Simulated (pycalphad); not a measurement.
**Effect of Ti content in W-Ti**

Computed with pycalphad from the COST 507 light-alloy database (1999), at 1 atm. No gas phase is included, though pure Ti would boil below 3693 K. These are 1990s assessments: newer ones move some temperatures and phases. Phase fractions are per mole of atoms. Diffusion is slow at the low end, where real alloys seldom reach equilibrium.

```csv
alloy,liquidus (K),first solid,solidus (K),phases at 1050 K
W-0.15Ti (at.%),3693,bcc,3686,bcc 1.00
W-0.31Ti (at.%),3690,bcc,3677,bcc 1.00
W-0.62Ti (at.%),3685,bcc,3659,bcc 1.00
W-0.93Ti (at.%),3680,bcc,3641,bcc 1.00
```
